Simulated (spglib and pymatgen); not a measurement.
Space group P4₂/ncm, origin choice 1 (No. 138); a = b = 5.608 Å, c = 12.423 Å, α = β = γ = 90.00°

```csv
atom,site,symmetry,x,y,z
La,8i,..m,0.2628,0.2372,0.1130
Ni,4d,..2/m,0.7500,0.7500,0.7500
O,4a,2.22,0.0000,0.0000,0.2500
O,4e,2.mm,0.0000,0.5000,0.2252
O,8i,..m,0.7035,0.2035,0.0707
```

All O atoms are moved by 0.15 Å along [001], the rest is kept.

Question: What space group results, and how do the sites split?

Answer: Tetragonal, point group 4mm (order 8, from 16), Pearson symbol tP28. Sites in one of the equivalent settings:

Space group P4₂cm (No. 101); a = b = 5.608 Å, c = 12.423 Å, α = β = γ = 90.00°

| atom | site | symmetry | x | y | z |
|---|---|---|---|---|---|
| La | 4d | ..m | 0.2372 | 0.2372 | 0.8870 |
| La | 4d | ..m | 0.2628 | 0.2628 | 0.6130 |
| Ni | 4d | ..m | 0.2500 | 0.2500 | 0.2500 |
| O | 4c | 2.. | 0.0000 | 0.5000 | 0.2621 |
| O | 2a | 2.mm | 0.0000 | 0.0000 | 0.2373 |
| O | 2b | 2.mm | 0.5000 | 0.5000 | 0.2869 |
| O | 4d | ..m | 0.2965 | 0.2965 | 0.0827 |
| O | 4d | ..m | 0.2035 | 0.2035 | 0.4414 |

The structure is the DFT-relaxed one (GGA, GGA+U or r2SCAN) of Materials Project entry mp-21874. Worked out with spglib and pymatgen to 0.01 Å.
